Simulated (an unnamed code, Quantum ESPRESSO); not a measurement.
# C2 chain between two Mg chains: ballistic transmission, part 2 of 4

Aim: the zero-bias transmission with pwcond for this junction: C2 chain between two Mg chains.

Quantum ESPRESSO 7.5; plane-wave DFT, PBE, GBRV ultrasoft pseudopotentials; cross-check by the unnamed code with PAW datasets.

So far. Step 2 (SCF with pw.x): The run needed 24 iterations to bring the estimated error under 1e-07 Ry; the largest force on any atom, held or free, is 1.26 eV/Å.

### 3. Transmission with pwcond.x

Level of this step: transmission by pwcond, lead and junction from one cell; plane-wave DFT, PBE, GBRV ultrasoft pseudopotentials (Quantum ESPRESSO).

prefixt takes both regions from one run: the lead from 0 to bdl, the scattering region from bdl to bds (units of alat). ikind = 1 puts the same lead on both sides. The program's T_tot counts both spins in a run without spin; the tables below give T per spin.

File cond.in:

```
&inputcond
  outdir = './out'
  prefixt = 'scf'
  tran_file = 'cond.dat'
  bdl = 0.8000000000
  bds = 4.3049066667
  ikind = 1
  ewind = 4.0
  epsproj = 1e-05
  nz1 = 7
  energy0 = 2.0
  denergy = -0.1
/
1
  0.00000000 0.00000000 1.00000000
41
```

On the command line:

```
> OMP_NUM_THREADS=1 mpirun -n 2 pwcond.x -in cond.in > cond.out
```

Output:

```text
[banner, memory and clock lines left out]
Program PWCOND v.7.5 starts

          URL

     ./out/scf.save/

     IMPORTANT: XC functional enforced from input :
     Exchange-correlation= PBE
                           (   1   4   3   4   0   0   0)
     Any further DFT definition will be discarded
     Please, verify this is what you really want

     negative rho (up, down):  7.263E-06 0.000E+00
     Reading collected, re-writing distributed wavefunctions

===== INPUT FILE containing all the regions =====

     GEOMETRY:

     lattice parameter (alat)  =      14.1729  a.u.
     the volume                =   12255.8696 (a.u.)^3
     the cross section         =     200.8724 (a.u.)^2
     l of the unit cell        =       4.3049 (alat)
     number of atoms/cell      =           12
     number of atomic types    =            2

     crystal axes: (cart. coord. in units of alat)
               a(1) = (  1.0000  0.0000  0.0000 )
               a(2) = (  0.0000  1.0000  0.0000 )
               a(3) = (  0.0000  0.0000  4.3049 )

   Cartesian axes

     site n.     atom                  positions (alat units)
          1        Mg     tau(  1)=(  0.5000  0.5000  4.3049  )
          2        Mg     tau(  2)=(  0.5000  0.5000  0.4000  )
          3        Mg     tau(  3)=(  0.5000  0.5000  0.8000  )
          4        Mg     tau(  4)=(  0.5000  0.5000  1.2000  )
          5        Mg     tau(  5)=(  0.5000  0.5000  1.6000  )
          6        C      tau(  6)=(  0.5000  0.5000  1.8705  )
          7        C      tau(  7)=(  0.5000  0.5000  2.0345  )
          8        Mg     tau(  8)=(  0.5000  0.5000  2.3049  )
          9        Mg     tau(  9)=(  0.5000  0.5000  2.7049  )
         10        Mg     tau( 10)=(  0.5000  0.5000  3.1049  )
         11        Mg     tau( 11)=(  0.5000  0.5000  3.5049  )
         12        Mg     tau( 12)=(  0.5000  0.5000  3.9049  )

     nr1s                      =           54
     nr2s                      =           54
     nr3s                      =          240
     nr1sx                     =           54
     nr2sx                     =           54
     nr3sx                     =          240
     nr1                       =           60
     nr2                       =           60
     nr3                       =          256
     nr1x                      =           60
     nr2x                      =           60
     nr3x                      =          256

 _______________________________
  Radii of nonlocal spheres:

     type       ibeta     ang. mom.          radius (alat units)
       Mg         1         0                    0.1069
       Mg         2         0                    0.1069
       Mg         3         0                    0.1069
       Mg         4         1                    0.1069
       Mg         5         1                    0.1069
       Mg         6         2                    0.1069
       Mg         7         2                    0.1069
       C          1         0                    0.0930
       C          2         0                    0.0930
       C          3         1                    0.0930
       C          4         1                    0.0930
----- General information -----

--- T calc. with identical leads (ikind=1) ---

     nrx                       =           54
     nry                       =           54
     nz1                       =            7

     energy0               =         2.0E+00
     denergy               =        -1.0E-01
     nenergy               =         41
     ecut2d                =         3.4E+01
     ewind                 =         4.0E+00
     epsproj               =         1.0E-05

     number of k_|| points=    1
                       cryst. coord.
        k(    1) = (   0.0000000   0.0000000), wk =   1.0000000
----- Information about left/right lead -----

     nocros                   =           19
     noins                    =           19
     norb                     =           57
     norbf                    =          187
     nrz                      =           45

      iorb      type   ibeta   ang. mom.   m       position (alat)
        1        1       1        0        1   taunew(   1)=(  0.5000  0.5000  0.0000)
        2        1       2        0        1   taunew(   2)=(  0.5000  0.5000  0.0000)
        3        1       3        0        1   taunew(   3)=(  0.5000  0.5000  0.0000)
        4        1       4        1        1   taunew(   4)=(  0.5000  0.5000  0.0000)
        5        1       4        1        2   taunew(   5)=(  0.5000  0.5000  0.0000)
        6        1       4        1        3   taunew(   6)=(  0.5000  0.5000  0.0000)
        7        1       5        1        1   taunew(   7)=(  0.5000  0.5000  0.0000)
        8        1       5        1        2   taunew(   8)=(  0.5000  0.5000  0.0000)
        9        1       5        1        3   taunew(   9)=(  0.5000  0.5000  0.0000)
       10        1       6        2        1   taunew(  10)=(  0.5000  0.5000  0.0000)
       11        1       6        2        2   taunew(  11)=(  0.5000  0.5000  0.0000)
       12        1       6        2        3   taunew(  12)=(  0.5000  0.5000  0.0000)
       13        1       6        2        4   taunew(  13)=(  0.5000  0.5000  0.0000)
       14        1       6        2        5   taunew(  14)=(  0.5000  0.5000  0.0000)
       15        1       7        2        1   taunew(  15)=(  0.5000  0.5000  0.0000)
       16        1       7        2        2   taunew(  16)=(  0.5000  0.5000  0.0000)
       17        1       7        2        3   taunew(  17)=(  0.5000  0.5000  0.0000)
       18        1       7        2        4   taunew(  18)=(  0.5000  0.5000  0.0000)
       19        1       7        2        5   taunew(  19)=(  0.5000  0.5000  0.0000)
       20        1       1        0        1   taunew(  20)=(  0.5000  0.5000  0.4000)
       21        1       2        0        1   taunew(  21)=(  0.5000  0.5000  0.4000)
       22        1       3        0        1   taunew(  22)=(  0.5000  0.5000  0.4000)
       23        1       4        1        1   taunew(  23)=(  0.5000  0.5000  0.4000)
       24        1       4        1        2   taunew(  24)=(  0.5000  0.5000  0.4000)
       25        1       4        1        3   taunew(  25)=(  0.5000  0.5000  0.4000)
       26        1       5        1        1   taunew(  26)=(  0.5000  0.5000  0.4000)
       27        1       5        1        2   taunew(  27)=(  0.5000  0.5000  0.4000)
       28        1       5        1        3   taunew(  28)=(  0.5000  0.5000  0.4000)
       29        1       6        2        1   taunew(  29)=(  0.5000  0.5000  0.4000)
[...]
186        1       7        2        4   taunew( 186)=(  0.5000  0.5000  3.5049)
      187        1       7        2        5   taunew( 187)=(  0.5000  0.5000  3.5049)
 ngper, shell number =          545          70
 ngper, n2d =          545         166
---  E-Ef =    2.0000000  k =    0.0000000   0.0000000
---  ie =          1  ik =          1
 Nchannels of the left tip =            4
 Right moving states:
   k1(2pi/a)   k2(2pi/a)   E-Ef (eV)
   0.2046146  -0.0000037   2.0000000
   0.3177307  -0.0000015   2.0000000
  -0.3310804  -0.0000000   2.0000000
  -0.3310804  -0.0000000   2.0000000
 Left moving states:
   k1(2pi/a)   k2(2pi/a)   E-Ef (eV)
  -0.2046146  -0.0000037   2.0000000
  -0.3177307  -0.0000015   2.0000000
   0.3310790  -0.0000000   2.0000000
   0.3310790  -0.0000000   2.0000000

 to transmit
 Band j to band i transmissions and reflections:
    j         i     |T_ij|^2    |R_ij|^2

    1 -->     1     0.00493     0.88067
    1 -->     2     0.01302     0.10138
    1 -->     3     0.00000     0.00000
    1 -->     4     0.00000     0.00000
   Total T_j, R_j =    0.01795  0.98205

    2 -->     1     0.01266     0.10138
    2 -->     2     0.01022     0.87574
    2 -->     3     0.00000     0.00000
    2 -->     4     0.00000     0.00000
   Total T_j, R_j =    0.02288  0.97712

    3 -->     1     0.00000     0.00000
    3 -->     2     0.00000     0.00000
    3 -->     3     0.34688     0.00125
    3 -->     4     0.00000     0.65187
   Total T_j, R_j =    0.34688  0.65312

    4 -->     1     0.00000     0.00000
    4 -->     2     0.00000     0.00000
    4 -->     3     0.00000     0.65187
    4 -->     4     0.34688     0.00125
   Total T_j, R_j =    0.34688  0.65312

E-Ef(ev), T(x2 spins) =    2.0000000   1.4691709
---  E-Ef =    1.9000000  k =    0.0000000   0.0000000
---  ie =          2  ik =          1
 Nchannels of the left tip =            4
 Right moving states:
   k1(2pi/a)   k2(2pi/a)   E-Ef (eV)
   0.1930559  -0.0000037   1.9000000
   0.2763155  -0.0000015   1.9000000
  -0.3501761  -0.0000000   1.9000000
  -0.3501761  -0.0000000   1.9000000
 Left moving states:
   k1(2pi/a)   k2(2pi/a)   E-Ef (eV)
  -0.1930560  -0.0000037   1.9000000
  -0.2763155  -0.0000015   1.9000000
   0.3501761  -0.0000000   1.9000000
   0.3501761  -0.0000000   1.9000000

 to transmit
 Band j to band i transmissions and reflections:
    j         i     |T_ij|^2    |R_ij|^2

    1 -->     1     0.00769     0.92067
    1 -->     2     0.00700     0.06465
    1 -->     3     0.00000     0.00000
    1 -->     4     0.00000     0.00000
   Total T_j, R_j =    0.01469  0.98531

    2 -->     1     0.00667     0.06465
    2 -->     2     0.00404     0.92464
    2 -->     3     0.00000     0.00000
    2 -->     4     0.00000     0.00000
   Total T_j, R_j =    0.01071  0.98929

    3 -->     1     0.00000     0.00000
    3 -->     2     0.00000     0.00000
    3 -->     3     0.29881     0.00034
    3 -->     4     0.00000     0.70085
   Total T_j, R_j =    0.29881  0.70119

    4 -->     1     0.00000     0.00000
    4 -->     2     0.00000     0.00000
    4 -->     3     0.00000     0.70085
    4 -->     4     0.29881     0.00034
   Total T_j, R_j =    0.29881  0.70119

E-Ef(ev), T(x2 spins) =    1.9000000   1.2460449
---  E-Ef =    1.8000000  k =    0.0000000   0.0000000
---  ie =          3  ik =          1
 Nchannels of the left tip =            4
 Right moving states:
   k1(2pi/a)   k2(2pi/a)   E-Ef (eV)
   0.1814456  -0.0000037   1.8000000
   0.2276978  -0.0000015   1.8000000
  -0.3698416  -0.0000000   1.8000000
  -0.3698416  -0.0000000   1.8000000
 Left moving states:
   k1(2pi/a)   k2(2pi/a)   E-Ef (eV)
  -0.1814457  -0.0000037   1.8000000
  -0.2276977  -0.0000015   1.8000000
   0.3698432  -0.0000000   1.8000000
   0.3698432  -0.0000000   1.8000000

 to transmit
 Band j to band i transmissions and reflections:
    j         i     |T_ij|^2    |R_ij|^2

    1 -->     1     0.01171     0.94889
    1 -->     2     0.00312     0.03628
    1 -->     3     0.00000     0.00000
    1 -->     4     0.00000     0.00000
   Total T_j, R_j =    0.01483  0.98517

    2 -->     1     0.00327     0.03628
    2 -->     2     0.00125     0.95921
    2 -->     3     0.00000     0.00000
    2 -->     4     0.00000     0.00000
   Total T_j, R_j =    0.00452  0.99548

    3 -->     1     0.00000     0.00000
    3 -->     2     0.00000     0.00000
    3 -->     3     0.25386     0.74578
    3 -->     4     0.00000     0.00035
   Total T_j, R_j =    0.25386  0.74614

    4 -->     1     0.00000     0.00000
    4 -->     2     0.00000     0.00000
    4 -->     3     0.00000     0.00035
    4 -->     4     0.25386     0.74578
   Total T_j, R_j =    0.25386  0.74614

E-Ef(ev), T(x2 spins) =    1.8000000   1.0541460
[... further energies and points left out ...]
---  E-Ef =   -1.8000000  k =    0.0000000   0.0000000
---  ie =         39  ik =          1
 Nchannels of the left tip =            1
 Right moving states:
   k1(2pi/a)   k2(2pi/a)   E-Ef (eV)
  -0.2890278  -0.0000050  -1.8000000
 Left moving states:
   k1(2pi/a)   k2(2pi/a)   E-Ef (eV)
   0.2890278  -0.0000050  -1.8000000

 to transmit
 Band j to band i transmissions and reflections:
    j         i     |T_ij|^2    |R_ij|^2

    1 -->     1     0.06723     0.93277
   Total T_j, R_j =    0.06723  0.93277

E-Ef(ev), T(x2 spins) =   -1.8000000   0.1344633
---  E-Ef =   -1.9000000  k =    0.0000000   0.0000000
---  ie =         40  ik =          1
 Nchannels of the left tip =            1
 Right moving states:
   k1(2pi/a)   k2(2pi/a)   E-Ef (eV)
  -0.3067427  -0.0000051  -1.9000000
 Left moving states:
   k1(2pi/a)   k2(2pi/a)   E-Ef (eV)
   0.3067427  -0.0000051  -1.9000000

 to transmit
 Band j to band i transmissions and reflections:
    j         i     |T_ij|^2    |R_ij|^2

    1 -->     1     0.06983     0.93017
   Total T_j, R_j =    0.06983  0.93017

E-Ef(ev), T(x2 spins) =   -1.9000000   0.1396690
---  E-Ef =   -2.0000000  k =    0.0000000   0.0000000
---  ie =         41  ik =          1
 Nchannels of the left tip =            1
 Right moving states:
   k1(2pi/a)   k2(2pi/a)   E-Ef (eV)
  -0.3248678  -0.0000051  -2.0000000
 Left moving states:
   k1(2pi/a)   k2(2pi/a)   E-Ef (eV)
   0.3248678  -0.0000051  -2.0000000

 to transmit
 Band j to band i transmissions and reflections:
    j         i     |T_ij|^2    |R_ij|^2

    1 -->     1     0.07251     0.92749
   Total T_j, R_j =    0.07251  0.92749

E-Ef(ev), T(x2 spins) =   -2.0000000   0.1450241
   T_tot     2.00000      0.14692E+01
   T_tot     1.90000      0.12460E+01
   T_tot     1.80000      0.10541E+01
   T_tot     1.70000      0.88747E+00
   T_tot     1.60000      0.74215E+00
   T_tot     1.50000      0.61999E+00
   T_tot     1.40000      0.51899E+00
   T_tot     1.30000      0.44335E+00
   T_tot     1.20000      0.24111E+00
   T_tot     1.10000      0.26818E+00
   T_tot     1.00000      0.21485E+00
   T_tot     0.90000      0.16323E+00
   T_tot     0.80000      0.11809E+00
   T_tot     0.70000      0.76652E-01
   T_tot     0.60000      0.24380E-01
   T_tot     0.50000      0.10835E-01
   T_tot     0.40000      0.40322E-02
   T_tot     0.30000      0.10349E-02
   T_tot     0.20000      0.00000E+00
   T_tot     0.10000      0.00000E+00
   T_tot    -0.00000      0.00000E+00
   T_tot    -0.10000      0.00000E+00
   T_tot    -0.20000      0.17483E-01
   T_tot    -0.30000      0.43302E-01
   T_tot    -0.40000      0.59477E-01
   T_tot    -0.50000      0.70720E-01
   T_tot    -0.60000      0.79161E-01
   T_tot    -0.70000      0.85885E-01
   T_tot    -0.80000      0.91493E-01
   T_tot    -0.90000      0.96351E-01
   T_tot    -1.00000      0.10070E+00
   T_tot    -1.10000      0.10472E+00
   T_tot    -1.20000      0.10856E+00
   T_tot    -1.30000      0.11237E+00
   T_tot    -1.40000      0.11627E+00
   T_tot    -1.50000      0.12038E+00
   T_tot    -1.60000      0.12477E+00
   T_tot    -1.70000      0.12948E+00
   T_tot    -1.80000      0.13446E+00
   T_tot    -1.90000      0.13967E+00
   T_tot    -2.00000      0.14502E+00

Note: The following floating-point exceptions are signalling: IEEE_UNDERFLOW_FLAG
Note: The following floating-point exceptions are signalling: IEEE_UNDERFLOW_FLAG
```

Read from the output:

| Property | Result |
| --- | --- |
| lead channels at the Fermi level, one spin | 0 |
| transmission at the Fermi level, one spin | 0 |
| conductance | 0 G₀ |

Per spin. The open channels by energy, zero at the Fermi level:

energy (eV), open channels and a bar:
```
    -2.00       1.00 ########
    -1.80       1.00 ########
    -1.60       1.00 ########
    -1.40       1.00 ########
    -1.20       1.00 ########
    -1.00       1.00 ########
    -0.90       1.00 ########
    -0.70       1.00 ########
    -0.50       1.00 ########
    -0.30       1.00 ########
    -0.10       0.00 
     0.00       0.00 
     0.10       0.00 
     0.30       2.00 ###############
     0.50       2.00 ###############
     0.70       3.00 ######################
     0.90       3.00 ######################
     1.00       3.00 ######################
     1.20       3.00 ######################
     1.40       3.00 ######################
     1.60       4.00 ##############################
     1.80       4.00 ##############################
     2.00       4.00 ##############################
```

Per spin. Transmission against energy, zero at the Fermi level:

```csv
energy (eV),transmission
-2.00,0.0725
-1.80,0.0672
-1.60,0.0624
-1.40,0.0581
-1.20,0.0543
-1.00,0.0503
-0.90,0.0482
-0.70,0.0429
-0.50,0.0354
-0.30,0.0217
-0.10,0
0.00,0
0.10,0
0.30,5.2e-4
0.50,0.00542
0.70,0.0383
0.90,0.0816
1.00,0.107
1.20,0.121
1.40,0.259
1.60,0.371
1.80,0.527
2.00,0.735
```

At no point does T exceed the number of channels.

(Continued in part 3 of 4.)

[Logs are printed without paths, hosts, clocks, repeated set-up lines and the standing remarks that a program may print on its own settings, such as how far it seeks lower states.]

[Hosts, paths, dates, database ids (printed as entryN), source tags and the programs' standing remarks are cut or masked in the printed files.]

[Maps of the electrostatic potential energy from the unnamed code leave out the sawtooth potential of an applied field or a dipole correction, so their vacuum need not be flat; planar profiles and work functions include it.]
